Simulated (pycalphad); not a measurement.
Source of the numbers: pycalphad with the COST 507 light-alloy database (1999); pressure 1 atm. These are 1990s assessments: newer ones move some temperatures and phases. Kinetics are ignored, which matters at the lower temperatures.

Al-7.357Cu-3.186Mg (wt.%): equilibrium cooling sequence

```
T (K)               phases above               phases below
-----  -------------------------  -------------------------
897.7                     liquid               fcc + liquid
776.4               fcc + liquid      fcc + liquid + SPHASE
776.0      fcc + liquid + SPHASE  ALCU_THETA + fcc + SPHASE
598.4  ALCU_THETA + fcc + SPHASE               fcc + SPHASE
400.0               fcc + SPHASE         fcc + SPHASE + TAU
```

Changes were sought between steps of 20 K, so a narrower field can be missed.

Database names, with the compositions (at.%) that they take in these runs: SPHASE: Al 50 Cu 25 Mg 25; ALCU_THETA: Al 67 Cu 32; TAU: Al 49 Mg 39 Cu 11.
